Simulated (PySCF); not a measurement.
Gas-phase reaction: 2 H3SiCCH + C4H8 (trans-2-butene) → 2 CH3SiH + 2 C3H4 (propyne)

Method: PySCF energies plus ideal-gas RRHO corrections (1 bar). † marks an energy on the PBE0/def2-TZVP geometry and frequencies. MP2 and CCSD(T) freeze the core. All species are closed-shell singlets. CH3SiH: computed as isolated molecules; such fragments, hydroxides, amides, oligomers or adducts are transient or little studied in the gas. MP2 isn't extrapolated to the basis-set limit. CCSD(T) isn't extrapolated to the basis-set limit.

MP2/def2-TZVPP† gives ΔH°(298 K) = 354 kJ.

Question: What do PBE0/def2-QZVP†, CCSD(T)/def2-SVP†, MP2/def2-SVP† give?

Answer: PBE0/def2-QZVP†: 316 kJ; CCSD(T)/def2-SVP†: 323 kJ; MP2/def2-SVP†: 347 kJ. For scale, ΔH°(298 K) is 354 kJ at this level, 314 kJ at ωB97M-V/def2-TZVP†, and runs from 300 to 354 kJ over the 19 levels computed.
